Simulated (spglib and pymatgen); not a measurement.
Space group C2/c (No. 15); a = 14.2767 Å, b = 10.2960 Å, c = 8.5608 Å, α = γ = 90.00°, β = 114.86°

```tsv
atom	site	symmetry	x	y	z
Ba	8f	1	0.0939	0.1653	0.0185
Ba	8f	1	0.3567	0.0756	0.5209
Al	8f	1	0.3246	0.3563	0.3013
H	8f	1	0.2515	0.3564	0.0809
H	8f	1	0.3984	0.2227	0.2796
H	8f	1	0.2354	0.2541	0.3267
H	8f	1	0.1005	0.1533	0.4766
H	8f	1	0.2410	0.0059	0.6820
H	8f	1	0.0823	0.0434	0.7146
H	8f	1	0.0578	0.3968	0.1259
```

Question: Compute the powder pattern for Fe Kα radiation (λ = 1.93735 Å).

Answer: Simulated powder pattern, Fe Kα, λ = 1.93735 Å (kinematic, ideal powder, no thermal factors, no anomalous dispersion; the 30 strongest lines at most, above 1 %, up to 2θ = 90°):

| 2θ (°) | I/Imax (%) | hkl |
|---|---|---|
| 26.16 | 20 | (-3 1 1) |
| 27.78 | 100 | (-2 2 1) |
| 28.16 | 17 | (310) |
| 28.89 | 78 | (002) |
| 31.64 | 38 | (-3 1 2) |
| 33.95 | 34 | (130) |
| 34.64 | 12 | (-2 2 2) |
| 34.70 | 28 | (-4 0 2) |
| 34.72 | 92 | (221) |
| 34.81 | 44 | (400) |
| 35.50 | 20 | (-1 3 1) |
| 36.54 | 15 | (311) |
| 38.49 | 12 | (131) |
| 41.41 | 15 | (-5 1 1) |
| 42.03 | 15 | (-3 1 3) |
| 42.57 | 19 | (-1 3 2) |
| 45.68 | 34 | (-2 2 3) |
| 52.53 | 12 | (-5 3 1) |
| 53.60 | 12 | (-5 3 2) |
| 53.82 | 9.5 | (-6 2 2) |
| 55.10 | 9.2 | (-3 1 4) |
| 55.17 | 13 | (402) |
| 55.29 | 13 | (-4 4 1) |
| 58.03 | 10 | (-7 1 2) |
| 59.31 | 22 | (223) |
| 59.85 | 12 | (004) |
| 63.51 | 12 | (-4 4 3) |
| 66.34 | 8.9 | (621) |
| 67.75 | 9.6 | (351) |
| 88.63 | 8.9 | (-6 6 2) |

The structure is the DFT-relaxed one (GGA, GGA+U or r2SCAN) of Materials Project entry mp-698114. By spglib and pymatgen, symprec 0.01 Å.
